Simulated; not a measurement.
# S on Rh(111): change of the work function, part 3 of 4

How does S on the fcc site change the work function of Rh(111) as the layer fills?

Plane-wave DFT, PBE, built-in PAW.

So far, work function, upper face (eV): step 2 (the clean slab) 5.17; step 3 (37 atoms, coverage 0.111 ML, cell 3x3) 5.18.

## (4) The covered slab, k-mesh 6×6×1, coverage 0.25 ML

System of this step: Rh16S (S/Rh(111)). The cell holds 17 atoms: 16 Rh and 1 S. Cell: a = 5.374 Å, b = 5.374 Å, c = 26.590 Å, α = 90.0°, β = 90.0°, γ = 60.0°. Vacuum lies along c.

Another coverage, to see how the dipoles act on each other as their distance changes.

The input, input.yaml:

```yaml
crystal:
  lattice:
    - [5.374011537, -1.0e-10, 0.0]
    - [2.6870057685, 4.6540305112, 0.0]
    - [0.0, 0.0, 26.5901879525]
  atoms:
    - { symbol: Rh, position: [0.0, 0.0, 0.3384707177] }
    - { symbol: Rh, position: [0.1666666667, 0.1666666667, 0.420979763] }
    - { symbol: Rh, position: [0.3333333333, 0.3333333333, 0.5033468765] }
    - { symbol: Rh, position: [0.0, 0.0, 0.5856976453] }
    - { symbol: Rh, position: [0.0, 0.5, 0.3384707177] }
    - { symbol: Rh, position: [0.1666666667, 0.6666666667, 0.420979763] }
    - { symbol: Rh, position: [0.3333333333, 0.8333333333, 0.5033468765] }
    - { symbol: Rh, position: [0.0, 0.5, 0.5856976453] }
    - { symbol: Rh, position: [0.5, 0.0, 0.3384707177] }
    - { symbol: Rh, position: [0.6666666667, 0.1666666667, 0.420979763] }
    - { symbol: Rh, position: [0.8333333333, 0.3333333333, 0.5033468765] }
    - { symbol: Rh, position: [0.5, 0.0, 0.5856976453] }
    - { symbol: Rh, position: [0.5, 0.5, 0.3384707177] }
    - { symbol: Rh, position: [0.6666666667, 0.6666666667, 0.420979763] }
    - { symbol: Rh, position: [0.8333333333, 0.8333333333, 0.5033468765] }
    - { symbol: Rh, position: [0.5, 0.5, 0.5856976453] }
    - { symbol: S, position: [0.1666666667, 0.1666666667, 0.6615292823] }
kpoints:
  mp_grid: { grid: [6, 6, 1] }
hamiltonian:
  xc: pbe
scf:
  occupations: { method: fermi_dirac, width: 0.1 }
  convergence: { dr2_threshold: 1.0e-08 }
efield:
  axis: 3
  dipole_correction: true
  ramp_position: 0.97
  ramp_width: 0.06
relax:
  f_tol: 0.02
  max_steps: 60
  constraints: [{ sites: [0, 1, 4, 5, 8, 9, 12, 13] }]
output:
  dos: { projected: true, e_range: [-8, 4] }
  write_potential: true
  write_density: true
  volumetric_format: npy
  elf: true
```

On the command line:

```sh
dft run input.yaml --threads 4 --pin off --max-ram 16384MiB --backend cpu --events-out ev --progress --plain --runs-dir out
```

Numbers of over 12 decimals in the logs are rounded to 6 here.

The log of the run:

```text
[...]
Crystal: 17 atoms, lattice volume = 665.042 Å³
Basis set: ecut = 420 eV, 12899 PW (Γ), exchange–correlation on 72×72×360 points (8 copies of the dense FFT grid, shifted against one another)
Bands: 167, of which v1, the nominal top of the filled ones, is band 139 counted from 1 (138 counted from 0)
Symmetry: 6 space group operations
[...]
k-points: 7 of 36 (time reversal used)
[...]
SCF iter   1: F=—  HF=-103343.841407 eV  |F-HF|=—  |Δ(HF+E_count)|=         —  Δρ=6.35e-3  dr2=2.88e0  ethr=1.77e-3  p=-0.030 e·Å  D=-8.30e-3 V/Å  ΔV_dip=0.22 eV  dr2_dipole=1.11e0  V_vac-E_F(+/−)=5.27/5.05 eV  ⟨swp⟩=8.1  Hψ=5465  notcnv=0  defer=24
[...]
SCF iter  10: F=-103343.820184 eV  HF=-103343.820184 eV  |F-HF|=3.86e-8  |Δ(HF+E_count)|=   1.05e-7  Δρ=5.65e-7  dr2=3.40e-9  ethr=3.60e-12  p=-0.055 e·Å  D=-1.51e-2 V/Å  ΔV_dip=0.40 eV  dr2_dipole=8.99e-11  V_vac-E_F(+/−)=5.56/5.15 eV  ⟨swp⟩=15.9  Hψ=8873  notcnv=0
SCF 1 converged in 10 iterations: F = -103343.820184 eV  dr2 = 3.40e-9
[...]
relax step   1: F+E_penalty+E_count = -103343.82018443 eV  Δ(F+E_penalty+E_count) = +0.000e0 eV  max|allowed force component| = 3.172e0 eV/Å  Δτ_max = 0.0000 Å  (10 SCF iters, accepted)
[...]
SCF iter  10: F=-103344.403318 eV  HF=-103344.403318 eV  |F-HF|=2.88e-8  |Δ(HF+E_count)|=   1.21e-7  Δρ=7.55e-7  dr2=7.73e-9  ethr=3.60e-12  p=-0.022 e·Å  D=-5.93e-3 V/Å  ΔV_dip=0.16 eV  dr2_dipole=8.56e-10  V_vac-E_F(+/−)=5.32/5.16 eV  ⟨swp⟩=15.3  Hψ=8546  notcnv=0
SCF 2 converged in 10 iterations: F = -103344.403318 eV  dr2 = 7.73e-9
relax step   2: F+E_penalty+E_count = -103344.40331820 eV  Δ(F+E_penalty+E_count) = -5.831e-1 eV  max|allowed force component| = 1.528e0 eV/Å  Δτ_max = 0.1949 Å  (10 SCF iters, accepted)
SCF iter   1: F=—  HF=-103344.526457 eV  |F-HF|=—  |Δ(HF+E_count)|=         —  Δρ=3.91e-3  dr2=1.37e-1  ethr=9.51e-4  p=-0.022 e·Å  D=-5.93e-3 V/Å  ΔV_dip=0.16 eV  dr2_dipole=3.96e-3  V_vac-E_F(+/−)=5.33/5.17 eV  ⟨swp⟩=5.0  Hψ=2805  notcnv=0  defer=42
[...]
SCF iter  10: F=-103344.513537 eV  HF=-103344.513537 eV  |F-HF|=1.12e-8  |Δ(HF+E_count)|=   6.32e-8  Δρ=6.61e-7  dr2=7.75e-9  ethr=3.60e-12  p=-0.005 e·Å  D=-1.27e-3 V/Å  ΔV_dip=0.03 eV  dr2_dipole=1.34e-9  V_vac-E_F(+/−)=5.20/5.16 eV  ⟨swp⟩=15.7  Hψ=8525  notcnv=0
SCF 3 converged in 10 iterations: F = -103344.513537 eV  dr2 = 7.75e-9
relax step   3: F+E_penalty+E_count = -103344.51353715 eV  Δ(F+E_penalty+E_count) = -1.102e-1 eV  max|allowed force component| = 4.784e-1 eV/Å  Δτ_max = 0.1658 Å  (10 SCF iters, accepted)
[...]
relax step   4: F+E_penalty+E_count = -103344.52185118 eV  Δ(F+E_penalty+E_count) = -8.314e-3 eV  max|allowed force component| = 5.139e-2 eV/Å  Δτ_max = 0.0489 Å  (9 SCF iters, accepted)
SCF iter   1: F=—  HF=-103344.523156 eV  |F-HF|=—  |Δ(HF+E_count)|=         —  Δρ=1.21e-3  dr2=2.07e-2  ethr=2.37e-5  p=-0.007 e·Å  D=-1.96e-3 V/Å  ΔV_dip=0.05 eV  dr2_dipole=6.06e-3  V_vac-E_F(+/−)=5.22/5.16 eV  ⟨swp⟩=2.6  Hψ=2122  notcnv=0  defer=40
[...]
SCF iter   9: F=-103344.523149 eV  HF=-103344.523149 eV  |F-HF|=1.87e-8  |Δ(HF+E_count)|=   3.42e-8  Δρ=3.85e-7  dr2=1.80e-9  ethr=3.60e-12  p=-0.007 e·Å  D=-2.00e-3 V/Å  ΔV_dip=0.05 eV  dr2_dipole=5.76e-11  V_vac-E_F(+/−)=5.22/5.17 eV  ⟨swp⟩=9.4  Hψ=7546  notcnv=0
SCF 5 converged in 9 iterations: F = -103344.523149 eV  dr2 = 1.80e-9
relax step   5: F+E_penalty+E_count = -103344.52314950 eV  Δ(F+E_penalty+E_count) = -1.298e-3 eV  max|allowed force component| = 8.530e-3 eV/Å  Δτ_max = 0.0130 Å  (9 SCF iters, accepted)
[...]
SCF converged after 9 iterations
Free energy (F): -103344.523149 eV
[...]
Internal energy: -103343.665209 eV  (E = F + TS)
E sigma→0 (E₀):  -103344.094179 eV
Entropy (-TS):   -0.857940 eV (-50.467 meV/atom)
Fermi energy:    4.263879 eV
Dipole field:    D = -0.002001 V/Å  (p = -0.007353 e·Å, saw-weighted, corrected)
Work function:   Φ+ = 5.2188 eV   Φ− = 5.1656 eV
[...]
--- Forces (eV/Å), atoms counted from 1 ---
  atom   1  Rh    -0.03776597    -0.02180420     0.05621096
  atom   2  Rh     0.00000000    -0.00000000     0.07992697
  atom   3  Rh    -0.00063879    -0.00036881    -0.00491876
  atom   4  Rh     0.00738754     0.00426520     0.00045636
  atom   5  Rh     0.00000000     0.04360839     0.05621096
  atom   6  Rh     0.00514077    -0.00296802    -0.12293707
  atom   7  Rh     0.00000000     0.00073762    -0.00491876
  atom   8  Rh    -0.00000000    -0.00853040     0.00045636
  atom   9  Rh     0.03776597    -0.02180420     0.05621096
  atom  10  Rh     0.00000000     0.00593605    -0.12293707
  atom  11  Rh     0.00063879    -0.00036881    -0.00491876
  atom  12  Rh    -0.00738754     0.00426520     0.00045636
  atom  13  Rh    -0.00000000    -0.00000000     0.12949310
  atom  14  Rh    -0.00514077    -0.00296802    -0.12293707
  atom  15  Rh     0.00000000     0.00000000    -0.00374953
  atom  16  Rh    -0.00000000     0.00000000     0.00721101
  atom  17  S     -0.00000000     0.00000000     0.00069073
  max |Σ_I F_I| component: 6.73e-6 eV/Å
--- Band table (eV; the first three rows and the last of 7) ---
  k-point 0: bands = [... 135 lower, 4.6795, 4.6795, 4.8759, 4.8812, 4.8812, 4.9042, 4.9042, 5.0017, ... 24 higher]
  k-point 1: bands = [... 135 lower, 4.4710, 4.4876, 4.5539, 4.6112, 4.6537, 4.6689, 4.6823, 4.8124, ... 24 higher]
  k-point 2: bands = [... 135 lower, 3.8883, 4.0052, 4.0363, 4.1306, 4.1757, 4.2128, 4.2731, 4.3597, ... 24 higher]
  k-point 6: bands = [... 135 lower, 3.9216, 4.0343, 4.0630, 4.0789, 4.2796, 4.3070, 4.3328, 4.3391, ... 24 higher]
--- Relaxed structure (5 steps of the walk, 5 accepted, 0 SCFs on fresh bases) ---
  F+E_penalty+E_count = -103344.52314950 eV   max|allowed force component| = 8.530e-3 eV/Å
  atoms:
    - { symbol: Rh, position: [-1.7959490104491818e-17, -1.795949010449182e-17, 0.338471] }
    - { symbol: Rh, position: [0.166667, 0.166667, 0.420980] }
    - { symbol: Rh, position: [0.333543, 0.333543, 0.503654] }
    - { symbol: Rh, position: [-0.00312024, -0.00312024, 0.588126] }
    - { symbol: Rh, position: [-5.551115123125783e-17, 0.5, 0.338471] }
    - { symbol: Rh, position: [0.166667, 0.666667, 0.420980] }
    - { symbol: Rh, position: [0.333543, 0.832914, 0.503654] }
    - { symbol: Rh, position: [-0.00312024, 0.506240, 0.588126] }
    - { symbol: Rh, position: [0.500000, -1.7959490104895715e-17, 0.338471] }
    - { symbol: Rh, position: [0.666667, 0.166667, 0.420980] }
    - { symbol: Rh, position: [0.832914, 0.333543, 0.503654] }
    - { symbol: Rh, position: [0.506240, -0.00312024, 0.588126] }
    - { symbol: Rh, position: [0.500000, 0.500000, 0.338471] }
    - { symbol: Rh, position: [0.666667, 0.666667, 0.420980] }
    - { symbol: Rh, position: [0.833333, 0.833333, 0.503509] }
    - { symbol: Rh, position: [0.500000, 0.500000, 0.586016] }
    - { symbol: S, position: [0.166667, 0.166667, 0.649377] }
```

The job ended after 2.1 min (4 threads of Arm Neoverse V1, shared host; peak memory 2.7 GiB; 8.4 min of CPU time).

The steps of the relaxation:

```tsv
step	energy less that of the first step (eV)	largest force component (eV/Å)
1	0.0000	3.1716
2	-0.5831	1.5279
3	-0.6934	0.4784
4	-0.7017	0.0514
5	-0.7030	0.0085
```

Forces are held to the 6 operations that the run works with; a distortion that breaks them can't arise in this run.

The atoms that moved most (Å):

```tsv
atom	dx	dy	dz	length
S17	0.000	0.000	-0.323	0.323
Rh4	-0.025	-0.015	0.065	0.071
Rh12	0.025	-0.015	0.065	0.071
Rh8	0.000	0.029	0.065	0.071
Rh16	0.000	0.000	0.008	0.008
Rh3	0.002	0.001	0.008	0.008
Rh11	-0.002	0.001	0.008	0.008
Rh7	0.000	-0.002	0.008	0.008
```

Final coordinates:

```xyz
17
Lattice="5.3740 0.0000 0.0000 2.6870 4.6540 0.0000 0.0000 0.0000 26.5902" Properties=species:S:1:pos:R:3
Rh    0.0000    0.0000    9.0000
Rh    1.3435    0.7757   11.1939
Rh    2.6887    1.5523   13.3923
Rh   -0.0252   -0.0145   15.6384
Rh    1.3435    2.3270    9.0000
Rh    2.6870    3.1027   11.1939
Rh    4.0305    3.8764   13.3923
Rh    1.3435    2.3561   15.6384
Rh    2.6870    0.0000    9.0000
Rh    4.0305    0.7757   11.1939
Rh    5.3723    1.5523   13.3923
Rh    2.7122   -0.0145   15.6384
Rh    4.0305    2.3270    9.0000
Rh    5.3740    3.1027   11.1939
Rh    6.7175    3.8784   13.3884
Rh    4.0305    2.3270   15.5823
S     1.3435    0.7757   17.2671
```

Numbers from this step:

```
energy at zero smearing        : -103344.0942 eV
work function, upper face      : 5.219 eV
work function, lower face      : 5.166 eV
dipole along the normal        : -0.007353 e·Å
step between the vacuum levels : 0.05320 eV
```

The density of states has structure finer than the step of the table below, so its rows give means over 0.25 eV, whole bins alone (the curve runs from -8 to 1.98 eV). Peaks (eV: height): -3.760: 44.4, -3.700: 63.0, -2.590: 43.5, -2.320: 43.2, -1.530: 60.1, -1.170: 44.7, 0.060: 44.7.

Density of states against energy, zero at the Fermi level; means over each step:

```tsv
energy (eV)	density of states (states/eV a cell)
-7.75	0
-7.50	0.00763
-7.25	0.767
-7.00	0.888
-6.75	1.05
-6.50	1.16
-6.25	1.98
-6.00	5.91
-5.75	12.2
-5.50	23.0
-5.25	28.7
-5.00	28.1
-4.75	24.1
-4.50	23.9
-4.25	18.1
-4.00	22.6
-3.75	25.0
-3.50	20.0
-3.25	20.3
-3.00	26.6
-2.75	30.0
-2.50	33.1
-2.25	28.5
-2.00	24.7
-1.75	18.3
-1.50	29.4
-1.25	24.8
-1.00	24.8
-0.75	26.0
-0.50	25.7
-0.25	23.9
0.00	27.7
0.25	28.3
0.50	27.8
0.75	21.7
1.00	10.8
1.25	4.42
1.50	6.20
1.75	4.52
```

Projected DOS per atom over height of the atomic layer and energy from the Fermi level. Layers: Rh4 Rh4 Rh4 Rh4 S from below.

Ten even steps from '0' (0.00 states/eV) to '9' (2.38 states/eV), each cell a mean:
```
11001
00111
33344
78751
75561
75571
84571
75662
74462
96672
88771
56662
45542
54553
66554
49857
27744
01222
00000
00000
00000
00000
```
Columns: height of the atomic layer (Å) from 9 to 17.3 (not evenly spaced); rows upwards: energy from the Fermi level (eV) from -7.96 to 1.95.

Electrostatic potential energy in the ca plane at fractional y = 0.167, with atoms of Rh and S within 0.2 Å of it. With pseudopotentials it is smooth inside the atoms' cores, unlike the true potential.

Values in eV, 8 rows by 16 columns, each cell a mean:
```
-20  -2   2   3  -9 -15  -2 -19   4   7   9   9   9   9   9   9
 -3   2 -24 -16  -1  -3   3  -4   7   9   9   9   9   9   9   9
  5   3 -46 -36   4   5   7   5   8   9   9   9   9   9   9   9
 -4   2 -26 -18   0  -1   3  -4   7   9   9   9   9   9   9   9
-20  -2   2   3  -9 -15  -1 -19   4   7   9   9   9   9   9   9
 -3   2 -24 -16   0  -2   4  -3 -13  -9   8   9   9   9   9   9
  5   3 -46 -36   4   5   7   3 -25 -23   8   9   9   9   9   9
 -3   2 -26 -18   1  -1   4  -4 -14 -10   8   9   9   9   9   9
```
Columns run along c (16.0 Å, from fractional 0.32 to 0.92 of the cell; values clipped at the 3rd and 97th percentile), rows up along a (5.4 Å). Atoms in or near the plane, at fractional coordinates: Rh at (0.42, 0.17), Rh at (0.42, 0.67), S at (0.65, 0.17).

Valence density in the ca plane at fractional y = 0.167, with atoms of Rh and S within 0.2 Å of it. It is the smooth field of the valence electrons, not physical close to the nuclei.

Values in units of 1e0 e/Å³, 8 rows by 16 columns, each cell a mean:
```
1.5 0.6 0.4 0.3 0.9 1.2 0.6 1.5 0.3 0.1 0.0 0.0 0.0 0.0 0.0 0.0
0.6 0.4 2.5 1.7 0.5 0.6 0.3 0.6 0.1 0.0 0.0 0.0 0.0 0.0 0.0 0.0
0.3 0.4 7.7 5.2 0.3 0.3 0.2 0.3 0.1 0.0 0.0 0.0 0.0 0.0 0.0 0.0
0.6 0.4 2.7 1.8 0.5 0.5 0.3 0.7 0.1 0.0 0.0 0.0 0.0 0.0 0.0 0.0
1.5 0.6 0.4 0.3 0.9 1.2 0.6 1.4 0.3 0.1 0.0 0.0 0.0 0.0 0.0 0.0
0.6 0.4 2.5 1.7 0.5 0.6 0.3 0.6 0.8 0.6 0.1 0.0 0.0 0.0 0.0 0.0
0.3 0.4 7.7 5.2 0.3 0.2 0.2 0.4 0.8 0.8 0.1 0.0 0.0 0.0 0.0 0.0
0.6 0.4 2.7 1.9 0.4 0.5 0.3 0.6 0.8 0.6 0.1 0.0 0.0 0.0 0.0 0.0
```
Columns run along c (16.0 Å, from fractional 0.32 to 0.92 of the cell), rows up along a (5.4 Å). Atoms in or near the plane, at fractional coordinates: Rh at (0.42, 0.17), Rh at (0.42, 0.67), S at (0.65, 0.17).

ELF in the ca plane at fractional y = 0.167, with atoms of Rh and S within 0.2 Å of it. It is the smooth field of the valence electrons, not physical close to the nuclei.

Values, 8 rows by 16 columns, each cell a mean:
```
0.39 0.27 0.24 0.24 0.31 0.33 0.27 0.38 0.35 0.48 0.21 0.02 0.00 0.00 0.00 0.00
0.27 0.23 0.43 0.37 0.26 0.26 0.22 0.27 0.19 0.08 0.02 0.00 0.00 0.00 0.00 0.00
0.27 0.25 0.66 0.55 0.26 0.23 0.20 0.27 0.20 0.03 0.00 0.00 0.00 0.00 0.00 0.00
0.27 0.24 0.44 0.38 0.25 0.24 0.23 0.28 0.19 0.07 0.02 0.00 0.00 0.00 0.00 0.00
0.39 0.27 0.24 0.24 0.31 0.33 0.27 0.38 0.34 0.46 0.20 0.02 0.00 0.00 0.00 0.00
0.27 0.23 0.43 0.37 0.26 0.25 0.22 0.25 0.65 0.83 0.57 0.07 0.00 0.00 0.00 0.00
0.27 0.25 0.66 0.55 0.25 0.22 0.19 0.30 0.45 0.68 0.71 0.11 0.00 0.00 0.00 0.00
0.27 0.24 0.45 0.38 0.25 0.24 0.22 0.26 0.65 0.83 0.58 0.07 0.00 0.00 0.00 0.00
```
Columns run along c (16.0 Å, from fractional 0.32 to 0.92 of the cell), rows up along a (5.4 Å). Atoms in or near the plane, at fractional coordinates: Rh at (0.42, 0.17), Rh at (0.42, 0.67), S at (0.65, 0.17).

The relaxation took 5 steps and lowered the energy by 0.70 eV; the largest force on the free atoms ends at 0.0085 eV/Å.

By hand: a sheet of dipoles makes a step −p/(ε₀A) in the electron's potential. With e/ε₀ = 180.95 V·Å, p = -0.007353 e·Å and A = 25.01 Å², that is −180.95 × (-0.007353) / 25.01 = +0.053 eV, and the two vacuum levels of the run differ by +0.053 eV.

The covered face has 5.22 eV, +0.05 eV against the clean one; the bare back face has moved by -0.00 eV, a measure of how thin the slab is.

## (5) The covered slab, k-mesh 6×6×1, coverage 0.5 ML

System of this step: Rh8S (S/Rh(111)). The cell holds 18 atoms: 16 Rh and 2 S. Cell: a = 5.374 Å, b = 5.374 Å, c = 26.590 Å, α = 90.0°, β = 90.0°, γ = 60.0°. Vacuum lies along c.

Another coverage, to see how the dipoles act on each other as their distance changes.

Edit input.yaml of step 4 so:

```diff
@@ -23,2 +23,3 @@
     - { symbol: S, position: [0.1666666667, 0.1666666667, 0.6615292823] }
+    - { symbol: S, position: [0.6666666667, 0.1666666667, 0.6615292823] }
 kpoints:
```

The log of the run:

```text
[...]
Crystal: 18 atoms, lattice volume = 665.042 Å³
Basis set: ecut = 420 eV, 12899 PW (Γ), exchange–correlation on 72×72×360 points (8 copies of the dense FFT grid, shifted against one another)
Bands: 171, of which v1, the nominal top of the filled ones, is band 142 counted from 1 (141 counted from 0)
Symmetry: 4 space group operations
[...]
- { symbol: Rh, position: [0.00223442, 0.495531, 0.587600] }
[...]
- { symbol: Rh, position: [0.5, 0.5, 0.338471] }
    - { symbol: Rh, position: [0.66666666665, 0.666667, 0.420980] }
    - { symbol: Rh, position: [0.834098, 0.831805, 0.504087] }
    - { symbol: Rh, position: [0.502234, 0.495531, 0.587600] }
    - { symbol: S, position: [0.158669, 0.182663, 0.652018] }
    - { symbol: S, position: [0.658669, 0.182663, 0.652018] }
[key lines of the parts left out:]
SCF converged after 7 iterations
Free energy (F): -104247.456929 eV
Fermi energy:    4.721317 eV
Dipole field:    D = 0.009495 V/Å  (p = 0.034896 e·Å, saw-weighted, corrected)
Work function:   Φ+ = 4.9038 eV   Φ− = 5.1563 eV
```

It took 4.8 min on 4 threads; peak memory 3.1 GiB; 18 min of CPU time.

(Continued in part 4 of 4.)

[Logs are printed without paths, hosts, clocks, repeated set-up lines and the standing remarks that a program may print on its own settings, such as how far it seeks lower states.]

[Hosts, paths, dates, database ids (printed as entryN), source tags and the programs' standing remarks are cut or masked in the printed files.]

[Maps of the electrostatic potential energy from the program leave out the sawtooth potential of an applied field or a dipole correction, so their vacuum need not be flat; planar profiles and work functions include it.]

[The density of states shown here was stored with 400 of the rows of the run's finer table, so its peaks can read low, often by over a quarter, or be missed, and its means over a window can be off by a tenth or more.]
